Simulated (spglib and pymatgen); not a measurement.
Space group Fm-3m (No. 225); a = b = c = 6.962 Å, α = β = γ = 90.00°

```tsv
atom	site	symmetry	x	y	z
Pm	4a	m-3m	0.0000	0.0000	0.0000
Au	8c	-43m	0.2500	0.2500	0.2500
Au	4b	m-3m	0.5000	0.5000	0.5000
```

In the conventional cell, repeated periodically, the Pm atom at (0.0000, 0.0000, 0.0000) of the first cell is replaced by Sc; no atom relaxes.

**Question.** What space group results, and how do the sites split?

**Answer.** Cubic, point group m-3m (order 48, from 48), Pearson symbol cP16. (No energy is implied.) Sites in one of the equivalent settings:

Space group Pm-3m (No. 221); a = 6.9624 Å, b = 6.9624 Å, c = 6.9624 Å, α = 90.00°, β = 90.00°, γ = 90.00°

```csv
atom,site,symmetry,x,y,z
Sc,1a,m-3m,0.0000,0.0000,0.0000
Au,8g,.3m,0.2500,0.2500,0.2500
Au,3d,4/mm.m,0.0000,0.0000,0.5000
Pm,3c,4/mm.m,0.0000,0.5000,0.5000
Au,1b,m-3m,0.5000,0.5000,0.5000
```

The structure is the DFT-relaxed one (GGA, GGA+U or r2SCAN) of Materials Project entry mp-1186538. Worked out with spglib and pymatgen to 0.01 Å.
